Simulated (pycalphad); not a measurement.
CALPHAD calculation (pycalphad, COST 507 light-alloy database (1999)), 1 atm. The database dates from 1999; later assessments differ in places, in temperatures and in the compounds included. Kinetics are ignored, which matters at the lower temperatures.

Molar enthalpy of Mg-0.75Al (at.%) in equilibrium (SER reference):

```json
[
 {"T (°C)": "777", "H (kJ/mol)": "30.51", "phases": "LIQUID"},
 {"T (°C)": "727", "H (kJ/mol)": "28.80", "phases": "LIQUID"},
 {"T (°C)": "677", "H (kJ/mol)": "27.08", "phases": "LIQUID"},
 {"T (°C)": "652", "H (kJ/mol)": "26.22", "phases": "LIQUID"},
 {"T (°C)": "627", "H (kJ/mol)": "17.08", "phases": "HCP_A3"},
 {"T (°C)": "602", "H (kJ/mol)": "16.29", "phases": "HCP_A3"},
 {"T (°C)": "577", "H (kJ/mol)": "15.51", "phases": "HCP_A3"},
 {"T (°C)": "527", "H (kJ/mol)": "13.96", "phases": "HCP_A3"},
 {"T (°C)": "477", "H (kJ/mol)": "12.45", "phases": "HCP_A3"},
 {"T (°C)": "427", "H (kJ/mol)": "10.98", "phases": "HCP_A3"},
 {"T (°C)": "377", "H (kJ/mol)": "9.53", "phases": "HCP_A3"},
 {"T (°C)": "327", "H (kJ/mol)": "8.10", "phases": "HCP_A3"},
 {"T (°C)": "277", "H (kJ/mol)": "6.71", "phases": "HCP_A3"},
 {"T (°C)": "227", "H (kJ/mol)": "5.34", "phases": "HCP_A3"},
 {"T (°C)": "177", "H (kJ/mol)": "3.99", "phases": "HCP_A3"},
 {"T (°C)": "127", "H (kJ/mol)": "2.67", "phases": "HCP_A3"},
 {"T (°C)": "77", "H (kJ/mol)": "1.37", "phases": "HCP_A3 + ALMG_GAMMA"}
]
```

Cooling from 652 °C to 627 °C, across the freezing range, releases 9.1 kJ/mol, or 376 J/g. The slope is 34 J/(mol K) in the liquid and 32 J/(mol K) just below the solidus, where it includes any heat of precipitation. Liquidus 646 °C, solidus 636 °C. Changes were sought between steps of 25 K, so a narrower field can be missed.

Database names, with the compositions (at.%) that they take in these runs: ALMG_GAMMA: Mg 59 Al 41. HCP_A3 is hcp.
